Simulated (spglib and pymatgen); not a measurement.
The cell below is in an arbitrary setting: basis, origin, orientation and order of atoms are not standard.

```
Y3BBr3
1.0
   -5.61346     5.61346    -5.61346
  -11.22692     0.00000    11.22692
    0.00000     0.00000    11.22692
B Br Y
4 12 12
Direct
  0.64528   0.52507   0.64168
  0.64528   0.77507   0.64168
  0.14528   0.77507   0.89168
  0.14528   0.02507   0.39168
  0.12786   0.04249   0.86555
  0.62786   0.03378   0.11555
  0.62786   0.28378   0.13297
  0.14528   0.51636   0.40910
  0.64528   0.03378   0.64168
  0.66270   0.50765   0.16781
  0.66270   0.77507   0.15039
  0.16270   0.26636   0.41781
  0.14528   0.28378   0.87426
  0.12786   0.77507   0.38297
  0.64528   0.26636   0.64168
  0.16270   0.51636   0.90039
  0.68442   0.27507   0.91125
  0.68442   0.98593   0.45039
  0.14528   0.79464   0.64168
  0.64528   0.54464   0.85254
  0.14528   0.00550   0.64168
  0.10614   0.56421   0.08297
  0.18442   0.75550   0.16125
  0.64528   0.75550   0.43082
  0.60614   0.79464   0.83297
  0.60614   0.54464   0.37211
  0.10614   0.27507   0.12211
  0.18442   0.00550   0.20039
```

Question: Reduce this cell to its standard setting and name the space group.

Answer: Cubic, point group 432, Pearson symbol cI56; the primitive cell holds 28 atoms. Sites, in one of the equivalent choices of origin:

Space group I4₁32 (No. 214); a = 11.227 Å, b = 11.227 Å, c = 11.227 Å, α = 90.00°, β = 90.00°, γ = 90.00°

```tsv
atom	site	symmetry	x	y	z
Y	24g	..2	0.1054	0.3554	0.1250
B	8a	.32	0.1250	0.1250	0.1250
Br	24h	..2	0.1163	0.1337	0.6250
```

Structure: Materials Project mp-1207808, relaxed with DFT. Analysis: spglib and pymatgen, 0.01 Å.
